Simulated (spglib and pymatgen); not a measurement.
TmCd structure problem

TmCd: cubic, a = 3.6729 Å, b = 3.6729 Å, c = 3.6729 Å, α = 90.00°, β = 90.00°, γ = 90.00°.

Give the spacings of the planes (1 3 -1) and (323) and the angle between them.

d(1 3 -1) = 1.107 Å, d(323) = 0.783 Å, angle between normals 67.3°; both lie in the zone [11 -6 -7].

Compute d for (-1 3 0) and (201) and their interplanar angle.

d(-1 3 0) = 1.161 Å, d(201) = 1.643 Å, angle between normals 106.4°; both lie in the zone [3 1 -6].

Give the spacings of the planes (-1 0 2) and (3 2 -1) and the angle between them.

d(-1 0 2) = 1.643 Å, d(3 2 -1) = 0.982 Å, angle between normals 126.7°; both lie in the zone [-4 5 -2].

Coordinates from mp-2502 of the Materials Project (computed, not measured). (spglib and pymatgen; tolerance 0.01 Å.)
